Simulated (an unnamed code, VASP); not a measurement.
# InP in two plane-wave programs, part 2 of 2

Aim: how closely do two programs agree when they are given the same cell, functional and k mesh? The cell is a member of a volume series, scaled by 0.985 from a relaxed one, so a pressure remains.

VASP 6.6.1 and the unnamed code.

So far. Step 3 (unnamed code: single point, LDA, volume scaled by 0.985): The run ends at a pressure of 1.06 GPa.

### Step 7. The unnamed code: single point, LDA, volume scaled by 1.015

Level of this step: the unnamed code beside VASP: Kohn-Sham DFT, plane waves, LDA (unnamed code).

The same cell, functional (in two slightly different forms), mesh and smearing now go to the unnamed code, which takes its cutoff from its data sets.

The cell is a member of a volume series, scaled by 1.015 from a relaxed one, so a pressure remains.

File input.yaml:

```yaml
crystal:
  lattice:
    - [0.0, 2.92848697, 2.92848697]
    - [2.92848697, 0.0, 2.92848697]
    - [2.92848697, 2.92848697, 0.0]
  atoms:
    - { symbol: In, position: [0.0, 0.0, 0.0] }
    - { symbol: P, position: [0.75, 0.75, 0.75] }
hamiltonian:
  xc: lda
  pseudopotentials: { kind: paw }
kpoints:
  mp_grid: { grid: [6, 6, 6] }
scf:
  occupations: { method: gaussian, width: 0.03 }
  n_extra_bands: 4
output:
  forces: true
  stress: true
  eigenvalues: true
  write_density: true
  write_potential: true
  elf: true
  volumetric_format: npy
```

Started as:

```sh
dft run input.yaml --threads 2 --pin off --max-ram 4608MiB --backend cpu --events-out ev --progress --plain --runs-dir out
```

Numbers of over 12 decimals in the logs are rounded to 6 here.

What it wrote:

```text
[...]
Crystal: 2 atoms, lattice volume = 50.230 Å³
Basis set: ecut = 420 eV, 941 PW (Γ)
Bands: 13, of which v1, the nominal top of the filled ones, is band 9 counted from 1 (8 counted from 0)
Symmetry: 24 space group operations
[...]
k-points: 16 of 216 (time reversal used)
[...]
--- Band table (eV; the first three rows and the last of 16) ---
  k-point 0: bands = [... 5 lower, -4.7977, 6.7758, 6.7758, 6.7758, 7.2654, 10.7280, 10.7280, 10.7280]
  k-point 1: bands = [... 5 lower, -4.4806, 4.5127, 6.4617, 6.4617, 8.4024, 11.1216, 11.1746, 11.1746]
  k-point 2: bands = [... 5 lower, -3.6581, 2.1097, 5.9795, 5.9795, 8.2407, 11.5247, 11.5247, 12.8749]
  k-point 15: bands = [... 5 lower, -2.3012, 0.9947, 3.9089, 3.9229, 9.9157, 10.2701, 13.4240, 13.6955]
[key lines of the parts left out:]
SCF converged after 6 iterations
Free energy (F): -6183.535410 eV
Fermi energy:    7.021603 eV
P = ⅓ Tr σ = -1.0766 GPa (-10.766 kbar)
```

Elapsed: 1 s, on 2 threads of Arm Neoverse V1, shared host; peak memory 0.29 GiB; 1.8 s of CPU time.

The run ends at a pressure of -1.08 GPa.

### Step 8. Side by side

The two programs side by side:

| quantity | unnamed code | VASP | difference |
| --- | --- | --- | --- |
| pressure (GPa) | -1.08 | -1.03 | -0.05 |
| gap on the k mesh (eV) | 0.490 | 0.518 | -0.029 |

A gap on the mesh is an upper bound, since the band edges may lie between its points. The unnamed code's pressure holds a Pulay correction of 0.04 GPa; VASP's holds none.

### Step 9. The unnamed code: single point, PBE with D3(BJ), volume scaled by 1.015

A single point gives forces, pressure and levels at one fixed geometry, so differences don't come from the geometry; what else differs is listed under the comparison. The cell compared in this pair holds 51.93 Å³, against 50.23 Å³ for the pair before.

The cell is a member of a volume series, scaled by 1.015 from a relaxed one, so a pressure remains.

input.yaml, the sections that differ from step 7:

```yaml
crystal:
  lattice:
    - [0.0, 2.96113288, 2.96113288]
    - [2.96113288, 0.0, 2.96113288]
    - [2.96113288, 2.96113288, 0.0]
  atoms:
    - { symbol: In, position: [0.0, 0.0, 0.0] }
    - { symbol: P, position: [0.75, 0.75, 0.75] }
hamiltonian:
  xc: pbe
  pseudopotentials: { kind: paw }
  dispersion: d3bj
output:
  forces: true
  stress: true
  eigenvalues: true
# kpoints, scf: as in step 7
```

What it wrote:

```text
[...]
Crystal: 2 atoms, lattice volume = 51.928 Å³
Basis set: ecut = 420 eV, 965 PW (Γ), exchange–correlation on 60×60×60 points (8 copies of the dense FFT grid, shifted against one another)
Bands: 13, of which v1, the nominal top of the filled ones, is band 9 counted from 1 (8 counted from 0)
Symmetry: 24 space group operations
[...]
k-points: 16 of 216 (time reversal used)
[...]
--- Band table (eV; the first three rows and the last of 16) ---
  k-point 0: bands = [... 5 lower, -4.6954, 6.6130, 6.6130, 6.6130, 7.1558, 10.6972, 10.6972, 10.6972]
  k-point 1: bands = [... 5 lower, -4.3977, 4.4452, 6.3240, 6.3240, 8.3030, 11.0567, 11.1199, 11.1199]
  k-point 2: bands = [... 5 lower, -3.6328, 2.1520, 5.8728, 5.8728, 8.1886, 11.4610, 11.4610, 12.7800]
  k-point 15: bands = [... 5 lower, -2.4012, 1.0982, 3.9288, 3.9602, 9.9031, 10.1712, 13.3082, 13.6164]
[key lines of the parts left out:]
SCF converged after 6 iterations
Free energy (F): -6354.598519 eV
Fermi energy:    6.885325 eV
P = ⅓ Tr σ = -0.9263 GPa (-9.263 kbar)
```

Run time: 0.82 s. Hardware: 2 threads; peak memory 0.29 GiB; 1.5 s of CPU time.

The run ends at a pressure of -0.93 GPa.

### Step 10. VASP: single point, PBE with D3(BJ), volume scaled by 1.015

The same cell, functional, mesh and smearing now go to VASP, with its own data sets and cutoff.

The input asks for a relaxation, which ended at its first step since no free force or stress exceeded the threshold; so it serves as a single point.

File INCAR:

```
SYSTEM = InP
PREC = Accurate
ENCUT = 450
EDIFF = 1E-06
NELM = 100
ISMEAR = 0
SIGMA = 0.03
LREAL = .FALSE.
ALGO = Normal
GGA = PE
IVDW = 12
NBANDS = 15
LORBIT = 11
LWAVE = .FALSE.
LCHARG = .FALSE.
KPAR = 8
IBRION = 2
NSW = 30
ISIF = 4
EDIFFG = -0.01
```

File POSCAR:

```
InP
1.0
    0.0000000000      2.9611328757      2.9611328757
    2.9611328757      0.0000000000      2.9611328757
    2.9611328757      2.9611328757      0.0000000000
In P
1 1
Direct
    0.0000000000      0.0000000000      0.0000000000
    0.7500000000      0.7500000000      0.7500000000
```

File KPOINTS:

```
Automatic mesh
0
Gamma
6 6 6
0 0 0
```

The projector-augmented-wave data sets are In_d and P (PBE family, release 64).

Started as:

```sh
mpirun -np 8 vasp_std
```

What it wrote:

```text
[banner, memory and clock lines left out]
running    8 mpi-ranks, on    1 nodes
[...]
[... a notice as in an earlier step ...]

 LDA part: xc-table for (Slater+PW92), standard interpolation
 POSCAR, INCAR and KPOINTS ok, starting setup
[...]
entering main loop
       N       E                     dE             d eps       ncg     rms          rms(c)
DAV:   1     0.105346071855E+03    0.10535E+03   -0.78168E+03   480   0.119E+03
DAV:   2    -0.181022969169E+01   -0.10716E+03   -0.10336E+03   522   0.286E+02
DAV:   3    -0.862302953739E+01   -0.68128E+01   -0.67769E+01   620   0.758E+01
DAV:   4    -0.879674634719E+01   -0.17372E+00   -0.17367E+00   603   0.131E+01
[...]
DAV:  11    -0.839176585171E+01   -0.65646E-04   -0.56587E-05   543   0.607E-02    0.158E-02
DAV:  12    -0.839177306588E+01   -0.72142E-05   -0.20877E-05   599   0.678E-02    0.168E-02
DAV:  13    -0.839177335305E+01   -0.28718E-06   -0.10341E-06   450   0.794E-03
   1 F= -.89977477E+01 E0= -.89977477E+01  d E =-.899775E+01
[...]
reached required accuracy - stopping structural energy minimisation
```

Hardware: 8 MPI ranks of AMD EPYC 9R45 (Zen 5), shared host.

From OUTCAR (step 10):

```text
 Edisp (eV)   -0.60597

  Total      -0.30599    -0.30599    -0.30599     0.00000     0.00000     0.00000
  in kB      -9.44106    -9.44106    -9.44106     0.00000     0.00000     0.00000
  external pressure =       -9.44 kB  Pullay stress =        0.00 kB

 POSITION                                       TOTAL-FORCE (eV/Angst)
 -----------------------------------------------------------------------------------
      0.00000      0.00000      0.00000        -0.000000     -0.000000     -0.000000
      4.44170      4.44170      4.44170         0.000000      0.000000      0.000000
 -----------------------------------------------------------------------------------
    total drift:                                0.000000      0.000000      0.000000

  FREE ENERGIE OF THE ION-ELECTRON SYSTEM (eV)
  ---------------------------------------------------
  free  energy   TOTEN  =        -8.9977477362 eV

  energy  without entropy=       -8.9977477362  energy(sigma->0) =       -8.99774774

[... 2 parts as in an earlier step ...]

[... 2 further parts left out ...]
[key lines of the parts left out:]
E-fermi :   5.0640
```

### Step 11. Differences

What differs besides the data sets and the points named for the pairs above, as far as they apply: VASP leaves aspherical gradient terms in its spheres out (LASPH is not set), the unnamed code keeps them. Total energies have different zeros and are not compared.

Compared:

| quantity | unnamed code | VASP | difference |
| --- | --- | --- | --- |
| pressure (GPa) | -0.93 | -0.94 | +0.02 |
| gap on the k mesh (eV) | 0.543 | 0.539 | +0.004 |

A gap on the mesh is an upper bound, since the band edges may lie between its points. The unnamed code's pressure holds a Pulay correction of 0.04 GPa; VASP's holds none.

### Step 12. Further runs

Further runs change the set-up of one program: the unnamed code's method, potentials or start, or VASP's data sets, cutoff or form of LDA. The table gives the unnamed code less VASP for each quantity, since a change that brings one quantity closer may part another.

| run | pressure (GPa) | gap on the k mesh (eV) |
| --- | --- | --- |
| as above | 0.018 | 0.0038 |
| unnamed code's all-electron LAPW method | 0.018 | 0.0023 |

The further unnamed-code run took 4.9 s on 2 threads of Arm Neoverse V1, shared host.

### Step 13. What came out

```json
{
  "difference in gap on the k mesh (single point, LDA, volume scaled by 0.985)": "-0.029 eV",
  "difference in gap on the k mesh (single point, LDA, volume scaled by 1.015)": "-0.029 eV",
  "difference in gap on the k mesh (single point, PBE with D3(BJ), volume scaled by 1.015)": "0.0038 eV"
}
```

The difference in gap on the k mesh is -0.029 eV (single point, LDA, volume scaled by 1.015), within the 0.08 eV picked in this series as the mark of a large difference. For single point, LDA, volume scaled by 0.985, no further run moves any of the tabulated differences by more than a quarter of its size. Single point, PBE with D3(BJ), volume scaled by 1.015, the unnamed code's all-electron LAPW method: the difference in gap on the k mesh goes from 0.0038 to 0.0023 eV. 1 further run of this series is not shown here. How closely two codes agree says nothing of how well the functional describes the real material.

[Lines on the potential files, build, host, timing and source positions are cut from VASP's logs without a mark.]

[Logs are printed without paths, hosts, clocks, repeated set-up lines and the standing remarks that a program may print on its own settings, such as how far it seeks lower states.]

[Hosts, paths, dates, database ids (printed as entryN), source tags and the programs' standing remarks are cut or masked in the printed files.]
